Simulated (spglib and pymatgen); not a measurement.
## KCNO structure problem

An unreduced description of a crystal follows.

```
CELL_PARAMETERS angstrom
      4.81399    -2.06817    -2.08175
      2.12509     3.05892    -4.23232
      6.41434     3.12325    -0.57394
ATOMIC_POSITIONS crystal
  C  0.46165 0.01522 0.56179
  C  0.46747 0.02104 0.05597
  K  0.96047 0.52222 0.80888
  K  0.96047 0.52222 0.30888
  N  0.46410 0.74043 0.69796
  N  0.74226 0.01859 0.91980
  O  0.46367 0.29804 0.41937
  O  0.18465 0.01902 0.19839
```

Q: Find the space group, the conventional cell and the occupied Wyckoff positions.

A: Orthorhombic, point group mm2, Pearson symbol oI16; the primitive cell holds 8 atoms. Sites, in one of the equivalent choices of origin:

Space group Ima2 (No. 46); a = 7.1574 Å, b = 6.1459 Å, c = 6.1759 Å, α = 90.00°, β = 90.00°, γ = 90.00°

| atom | site | symmetry | x | y | z |
|---|---|---|---|---|---|
| K | 4a | ..2 | 0.0000 | 0.0000 | 0.2526 |
| C | 4b | m.. | 0.2500 | 0.4971 | 0.2485 |
| N | 4b | m.. | 0.2500 | 0.3609 | 0.1099 |
| O | 4b | m.. | 0.2500 | 0.6395 | 0.3889 |

Structure: Materials Project mp-1223463, relaxed with DFT. By spglib and pymatgen, symprec 0.01 Å.
